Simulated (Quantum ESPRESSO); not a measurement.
Field gradients of LaAlO₃ from a PBE PAW density (pw.x of a modified build of Quantum ESPRESSO, JTH datasets) with the all-electron reconstruction of Petrilli and co-workers, 30 Ha, k-mesh 6×6×6 through Γ:

```yaml
crystal:
  lattice:
    - [3.76404, 0.00000, 0.00000]
    - [0.00000, 3.76404, 0.00000]
    - [0.00000, 0.00000, 3.82078]
  atoms:
    - { symbol: La, position: [0.50000, 0.50000, 0.50000] }
    - { symbol: Al, position: [0.00000, 0.00000, 0.00000] }
    - { symbol: O, position: [0.00000, 0.50000, 0.00000] }
    - { symbol: O, position: [0.50000, 0.00000, 0.00000] }
    - { symbol: O, position: [0.00000, 0.00000, 0.50000] }
```
The cell was made here from a computed Materials Project entry: strained by +1 % along the cube axis and by -0.5 % across it, atoms relaxed (PBE without dispersion, pw.x of Quantum ESPRESSO, symmetry kept). The parent is LaAlO3 in Pm-3m. Stability against distortions was not tested. The run has no spin polarisation.

Vzz is the sum of three terms, each taken along its main axis: the smooth valence density, the ions (nucleus and frozen core) with the augmentation charges of all other spheres, and the all-electron minus smooth density in the atom's own sphere. The split hangs on the datasets.  Cores are frozen. Against all-electron runs on small test molecules, this scheme's |Vzz| missed by −7 % on Al, −2 to +6 % on O.

```
site             smooth valence density  ions and other spheres  own sphere  Vzz (a.u.)
---------------  ----------------------  ----------------------  ----------  ----------
Al (atom 2)                       0.026                  -0.019  (withheld)  (withheld)
O1 (atoms 3, 4)                  -0.033                   0.074  (withheld)  (withheld)
O2 (atom 5)                      -0.015                   0.054  (withheld)  (withheld)
```

Complete the blanks.


- Al (atom 2), own sphere: 0.052
- Al (atom 2), Vzz (a.u.): 0.059
- O1 (atoms 3, 4), own sphere: 0.119
- O1 (atoms 3, 4), Vzz (a.u.): 0.160
- O2 (atom 5), own sphere: 0.124
- O2 (atom 5), Vzz (a.u.): 0.164
